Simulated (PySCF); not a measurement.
Gas-phase reaction: 3 GeF4 + 2 GeO → 4 GeF3 + GeO2

Computed with PySCF and rigid-rotor harmonic-oscillator thermochemistry at 1 bar. † marks an energy on the PBE0/def2-TZVP geometry and frequencies; other levels use their own. MP2 and CCSD(T) freeze the core. 6-31G* has spherical d functions here. Open shells (unrestricted): GeF3 (multiplicity 2); the rest are closed-shell singlets. B3LYP is the form with VWN-RPA correlation. Ge: all electrons, no relativistic terms. GeF3, GeO2: computed as isolated molecules; such fragments, hydroxides, amides, oligomers or adducts are transient or little studied in the gas. MP2 isn't extrapolated to the basis-set limit. CCSD(T) isn't extrapolated to the basis-set limit. Warning, large T1 diagnostic: GeO, GeO2 (CCSD(T)/def2-SVP†, CCSD(T)/def2-TZVPP†).

```tsv
level	ΔH°(298 K), kJ
B3LYP/6-31G*	563
B3LYP/def2-TZVP†	(withheld)
CCSD(T)/def2-SVP†	653
CCSD(T)/def2-TZVPP†	(withheld)
HF/6-31G*	520
HF/def2-TZVP†	502
M06-2X/def2-TZVP†	(withheld)
MP2/def2-SVP†	(withheld)
PBE0/def2-QZVP†	526
r2SCAN/def2-TZVP†	504
LDA/def2-TZVP†	527
```

### Question
What belongs in the gaps?

### Answer

- B3LYP/def2-TZVP†, ΔH°(298 K), kJ: 534
- CCSD(T)/def2-TZVPP†, ΔH°(298 K), kJ: 623
- M06-2X/def2-TZVP†, ΔH°(298 K), kJ: 549
- MP2/def2-SVP†, ΔH°(298 K), kJ: 646
